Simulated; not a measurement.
Output of an unnamed-code run (abridged):

```
WARN output.stress: scf.convergence.dr2_threshold = 1e-7 eV (the SCF's general default) is looser than the 7e-10 eV advised for a printed stress (1e-10 eV for …
WARN output.stress: scf.exx.energy_threshold = 1e-6 eV is looser than the 7e-8 eV advised for a stress under a hybrid functional (1e-8 eV for each atom of the …
WARN dft: RAYON_NUM_THREADS=1 ignored (pool sized by the plan → 1); use --threads N
Pseudopotentials: kind: paw
Pseudopotential: Al, paw, valence charge 3
Pseudopotential: Cr, paw, valence charge 14
Pseudopotential: F, paw, valence charge 7
Crystal: 7 atoms, lattice volume = 88.763 Å³
Basis set: ecut = 420 eV, 1749 PW (Γ), exchange–correlation on 72×72×72 points (8 copies of the dense FFT grid, shifted against one another)
Bands: 35, of which v1, the nominal top of the filled ones, is band 26 counted from 1 (25 counted from 0)
Symmetry: 8 space group operations
Space group: Immm (ITA 71), of the structure as read, at distance tolerance 4.5e-5 Å
Magnetic group: BNS 71.533 (UNI 631), of the structure as read, at distance tolerance 4.5e-5 Å
k-points: 18 of 64
PAW frozen core: Al, regenerated for the run's functional, and the local potential with it
PAW frozen core: Cr, regenerated for the run's functional, and the local potential with it
PAW frozen core: F, regenerated for the run's functional, and the local potential with it
Initial density: superposition of atomic densities (chi_scale 0.1, normalization cell, long waves kept (reshape's long-wave potential 0.31 eV rms))
Starting moments: Σ|m| = 3 μB on 1 of 7 sites
Initial wavefunctions: pseudopotential atomic-orbital guess
Eigensolver: davidson
Functional: x = pbe(κ = 0.804, μ = 0.2195149727645171), c = pbe(β = 0.06672455060314922), warm-up for x = 0.75 pbe(κ = 0.804, μ = 0.2195149727645171) + 0.25 exact, c = pbe(β = 0.06672455060314922)
   [... inner SCF lines left out ...]
SCF 1 converged in 17 iterations: F = -7963.682780 eV  dr2 = 2.60e-10
Functional: x = 0.75 pbe(κ = 0.804, μ = 0.2195149727645171) + 0.25 exact, c = pbe(β = 0.06672455060314922)
Exchange kernel: α = 0.2500, full range, Wigner–Seitz truncation, v(0) = 10856.8057 eV·Å³, q-mesh 4×4×4, nearest image of the exchange supercell L = 14.72 Å, …
SCF 2 stopped early in 8 iterations: F = -7964.843326 eV  dr2 = 1.03e-5
hybrid outer 1: dexx = +5.429e-2 eV, tail = 1.18e-4 eV
Exchange kernel: α = 0.2500, full range, Wigner–Seitz truncation, v(0) = 10856.8057 eV·Å³, q-mesh 4×4×4, nearest image of the exchange supercell L = 14.72 Å, …
SCF 3 converged in 15 iterations: F = -7964.843726 eV  dr2 = 4.30e-11
hybrid outer 2: dexx = +1.152e-5 eV, tail = 9.52e-8 eV, Δε = 8.35e-3 eV (about 5.03e-4 eV left of the loop's levels), ΔF = 1.08e-2 eV/Å (tail 1.35e-3)
Exchange kernel: α = 0.2500, full range, Wigner–Seitz truncation, v(0) = 10856.8057 eV·Å³, q-mesh 4×4×4, nearest image of the exchange supercell L = 14.72 Å, …
SCF 4 converged in 4 iterations: F = -7964.843726 eV  dr2 = 7.02e-11
hybrid outer 3: dexx = +3.973e-9 eV, tail = 3.39e-10 eV, Δε = 2.19e-4 eV (about 3.23e-5 eV left of the loop's levels), ΔF = 2.74e-4 eV/Å (tail 6.87e-5)
Stability not checked (fock_operator)
hybrid SCF converged: 3 outer / 27 inner (+17 warm-up), last move |dexx| = 3.97e-9 eV, tail = 3.39e-10 eV
Magnetization: 4.0000 μB (28.0000 up, 24.0000 down)
Absolute magnetization: 4.0404 μB (∫|ρ↑−ρ↓|, with the PAW one-centre terms)
Spin contamination: 0.0044 ħ² per cell (⟨S²⟩ above its minimum at these occupations)
Per-site moments (μB) at R_I (Å): [(3.4746493322112275e-5, 0.7528554841499997), (3.177027363293039, 0.81952439085), (0.020234838893751758, 0.7618114444049999), (0.02023483889375204, 0.7618114444049999), (0.010531891242292528, 0.75285548415), [...]
Free energy (F): -7964.843726 eV
Frozen-core exchange: fock
Harris-Foulkes:  -7964.843726 eV  (|F-HF|=4.73e-11)
Internal energy: -7964.843726 eV  (E = F + TS)
E sigma→0 (E₀):  -7964.843726 eV
Fermi energy:    5.801475 eV
--- Per-component energies (eV) ---
  E_band       = -684.253242
  E_kinetic    = 1410.277011
  E_local      = -5207.628828  (includes V_loc(G=0)·N_el)
  E_nonlocal   = 456.295419
  E_hartree    = 2054.768221
  E_xc         = -443.973481
  E_vxc        = -551.180610  (∫ρ·V_xc dr)
  E_exx        = -217.523434  (= α·E_x^exact, valence–valence)
  E_paw        = -2589.152895  (= ΣΔE_a)
  E_vpaw       = -466.516262  (= ΣTr[D̂ρ^β])
  E_aug_tail   = 0.010836  (compensation charges beyond the density's cutoff)
  E_ewald      = -3427.538281
  E_core_change = -0.378295  (= ΣΔE_core)
  E_smearing   = -0.000000  (= −TS)
  E_closure    = 0.000000  (closes the sum)
  Σ components = -7964.843726   (vs F -7964.843726, Δ=9.09e-13)
--- Forces (eV/Å), atoms counted from 1 ---
  atom   1  Al    -0.00000000     0.00000000    -0.00000000
  atom   2  Cr     0.00000000     0.00000000    -0.00000000
  atom   3  F     -0.00000000    -0.45984911     0.00000000
  atom   4  F      0.00000000     0.45984911    -0.00000000
  atom   5  F     -0.00000000     0.00000000     0.17736554
  atom   6  F      0.00000000    -0.00000000    -0.17736554
  atom   7  F      0.00000000     0.00000000    -0.00000000
  max |Σ_I F_I| component: 5.23e-29 eV/Å
--- Stress (GPa, compression-positive) ---
       -4.850695       0.000000       0.000000
        0.000000      -4.425840      -0.000000
        0.000000      -0.000000      -7.693169
  P = ⅓ Tr σ = -5.6566 GPa (-56.566 kbar)
  The stress holds the Pulay correction. Without it, at fixed plane waves, as pw.x and ABINIT print it: P = -6.0024 GPa
--- Band table (eV; the first three rows and the last of 36) ---
  k-point 0 ↑: bands = ["-73.0792", "-43.1211", "-43.0651", "-43.0432", "-23.6788", "-22.6403", "-22.4875", "-22.3539", "-22.2429", "-5.4047", "-5.1610", "-4.3225", "-3.7872", "-3.4381", "-3.3003", "-3.0615", "-2.3527", "-2.1547", "-2.1315", [...]
  k-point 1 ↑: bands = ["-73.0789", "-43.1208", "-43.0711", "-43.0420", "-23.4951", "-22.7234", "-22.5301", "-22.3533", "-22.2459", "-6.2039", "-4.2167", "-4.0690", "-3.9971", "-3.3609", "-3.3403", "-2.9616", "-2.8975", "-2.5925", "-1.9626", [...]
  k-point 2 ↑: bands = ["-73.0787", "-43.1204", "-43.0771", "-43.0408", "-23.2459", "-22.8007", "-22.6334", "-22.3527", "-22.2605", "-6.4615", "-4.1763", "-4.1039", "-3.7289", "-3.6603", "-3.3884", "-2.9027", "-2.7720", "-2.5475", "-1.9187", [...]
  k-point 17 ↓: bands = ["-68.2570", "-38.8618", "-37.5708", "-37.1304", "-23.5871", "-22.5137", "-22.4309", "-22.3486", "-22.3364", "-5.2191", "-4.8995", "-3.9801", "-3.8063", "-3.6362", "-2.5683", "-2.3301", "-2.1988", "-2.1826", "-1.8581", [...]
```

The structure:

```xyz
7
Lattice="-1.8396 3.1645 3.8118 1.8396 -3.1645 3.8118 1.8396 3.1645 -3.8118" Properties=species:S:1:pos:R:3 pbc="T T T"
Al     0.0000     0.0000     3.8118
Cr     0.0000     0.0000     0.0000
F      0.0000     1.8468     3.8118
F      1.8396     1.3177     0.0000
F      0.0000     0.0000     1.9867
F      0.0000     0.0000     5.6369
F      0.0000     3.1645     0.0000
```
Moments meant for the start (each program seeds them in its own way; μB, in the order of the atoms Al Cr F F F F F): 0.0 3.0 0.0 0.0 0.0 0.0 0.0.

Problem. What input produced this log?

Solution. Other spellings and defaults could give the same log, and not every line can be read from it. The input that was run (DFT, PBE0, plane waves, default PAW files made with PBE):

Input for the unnamed code:
```yaml
crystal:
  lattice:
    - [-1.839619, 3.164523, 3.811830]
    - [1.839619, -3.164523, 3.811830]
    - [1.839619, 3.164523, -3.811830]
  atoms:
    - { symbol: Al, position: [0.500000, 0.500000, 0.000000] }
    - { symbol: Cr, position: [0.000000, 0.000000, 0.000000], spin: 3.0 }
    - { symbol: F, position: [0.791800, 0.500000, 0.291800] }
    - { symbol: F, position: [0.208200, 0.500000, 0.708200] }
    - { symbol: F, position: [0.260600, 0.260600, 0.000000] }
    - { symbol: F, position: [0.739400, 0.739400, 0.000000] }
    - { symbol: F, position: [0.500000, 0.000000, 0.500000] }
basis:
  ecutwfc: 420.0 eV
kpoints:
  mp_grid:
    grid: [4, 4, 4]
hamiltonian:
  xc: pbe0
  pseudopotentials:
    kind: paw
magnetization:
  spin_polarized: true
scf:
  occupations:
    method: fermi_dirac
    width: 0.02 eV
output:
  forces: true
  eigenvalues: true
  stress: true
```

The starting cell comes from a database of computed structures (which also holds hypothetical and non-ambient phases and stackings), without a prior relaxation at this level. Its lattice was rescaled by a random factor within 2.5 % of one. With one magnetic atom in the cell only a parallel order is possible. With a pressure of about -6 GPa the cell is away from its equilibrium volume at this level. The unnamed code's pressure includes its estimate of the finite-basis (Pulay) stress.

The unnamed code is a program for electronic structure.
